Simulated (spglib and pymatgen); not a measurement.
Space group I-42m (No. 121); a = 5.8393 Å, b = 5.8393 Å, c = 11.9887 Å, α = 90.00°, β = 90.00°, γ = 90.00°

| atom | site | symmetry | x | y | z |
|---|---|---|---|---|---|
| Cd | 2b | -42m | 0.0000 | 0.0000 | 0.5000 |
| In | 4d | -4.. | 0.0000 | 0.5000 | 0.2500 |
| Se | 8i | ..m | 0.2260 | 0.2260 | 0.1174 |

Problem. Which reflections appear in the electron diffraction pattern down [100]?

Solution. one of each Friedel pair, out to 0.61 1/Å (kinematic intensities, thin crystal, no double diffraction; above 0.5 % of the strongest):

```csv
hkl,g (1/Å),d (Å),I (%)
002,0.167,5.994,6.5
011,0.190,5.250,3.2
0 1 -1,0.190,5.250,3.2
013,0.303,3.298,8.7
0 1 -3,0.303,3.298,8.7
022,0.381,2.625,7.4
0 2 -2,0.381,2.625,7.4
015,0.451,2.218,6.1
0 1 -5,0.451,2.218,6.1
024,0.478,2.091,100
0 2 -4,0.478,2.091,100
006,0.500,1.998,9.6
031,0.520,1.921,9.7
0 3 -1,0.520,1.921,9.7
017,0.608,1.643,1.3
0 1 -7,0.608,1.643,1.3
```

The structure is the DFT-relaxed one (GGA, GGA+U or r2SCAN) of Materials Project entry mp-568661. Worked out with spglib and pymatgen to 0.01 Å.
